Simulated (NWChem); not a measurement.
Isomers of C2H4BFO2, each optimised at B3LYP/6-31G* with NWChem, gas phase unless a solvent is named. Flexible species stand in one conformer each, which need not be the lowest. Pople sets run with spherical d functions. Relative energies count from the lowest isomer at each level and are electronic, without zero-point energy, on those geometries.

A: FB(OC)C=O
B: OB(O)/C=C\F
C: OB1OC[C@H]1F
D: FB1OCCO1

Question: Which isomer is lowest, and do the levels agree? Levels: B3LYP/6-31G*; PBE/def2-TZVP; B3LYP/def2-TZVP; PBE0/def2-TZVP; CAM-B3LYP/def2-TZVP; LDA (Slater exchange, VWN5)/def2-TZVP; M06-2X/def2-TZVP.

Answer: All put D lowest.
| quantity | A | B | C | D |
|---|---|---|---|---|
| relative energy, B3LYP/6-31G* (kcal/mol) | 41.3 | 42.9 | 59.5 | 0.0 |
| relative energy, PBE/def2-TZVP (kcal/mol) | 41.3 | 30.8 | 49.4 | 0.0 |
| relative energy, B3LYP/def2-TZVP (kcal/mol) | 40.0 | 31.5 | 53.1 | 0.0 |
| relative energy, PBE0/def2-TZVP (kcal/mol) | 46.0 | 35.1 | 52.5 | 0.0 |
| relative energy, CAM-B3LYP/def2-TZVP (kcal/mol) | 43.3 | 34.4 | 54.4 | 0.0 |
| relative energy, LDA (Slater exchange, VWN5)/def2-TZVP (kcal/mol) | 50.2 | 34.8 | 52.1 | 0.0 |
| relative energy, M06-2X/def2-TZVP (kcal/mol) | 46.5 | 35.8 | 55.9 | 0.0 |
